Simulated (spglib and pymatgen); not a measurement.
Space group I4/mmm (No. 139); a = b = 4.227 Å, c = 13.799 Å, α = β = γ = 90.00°

| atom | site | symmetry | x | y | z |
|---|---|---|---|---|---|
| Rb | 4e | 4mm | 0.0000 | 0.0000 | 0.3537 |
| Mn | 2a | 4/mmm | 0.0000 | 0.0000 | 0.0000 |
| F | 4e | 4mm | 0.0000 | 0.0000 | 0.1527 |
| F | 4c | mmm. | 0.0000 | 0.5000 | 0.0000 |

List the spots of the zero-order Laue zone for the beam along [110].

one of each Friedel pair, out to 0.68 1/Å (kinematic intensities, thin crystal, no double diffraction; above 0.5 % of the strongest):

| hkl | g (1/Å) | d (Å) | I (%) |
|---|---|---|---|
| 002 | 0.145 | 6.900 | 7.6 |
| 004 | 0.290 | 3.450 | 9.9 |
| 1 -1 0 | 0.335 | 2.989 | 100 |
| 1 -1 2 | 0.365 | 2.743 | 3.1 |
| 1 -1 -2 | 0.365 | 2.743 | 3.1 |
| 006 | 0.435 | 2.300 | 97 |
| 1 -1 4 | 0.443 | 2.259 | 34 |
| 1 -1 -4 | 0.443 | 2.259 | 34 |
| 1 -1 6 | 0.549 | 1.823 | 25 |
| 1 -1 -6 | 0.549 | 1.823 | 25 |
| 008 | 0.580 | 1.725 | 31 |
| 2 -2 0 | 0.669 | 1.494 | 62 |
| 1 -1 8 | 0.669 | 1.494 | 5.0 |
| 1 -1 -8 | 0.669 | 1.494 | 5.0 |
| 2 -2 2 | 0.685 | 1.461 | 1.7 |
| 2 -2 -2 | 0.685 | 1.461 | 1.7 |

The structure is the DFT-relaxed one (GGA, GGA+U or r2SCAN) of Materials Project entry mp-1206523. (spglib and pymatgen; tolerance 0.01 Å.)
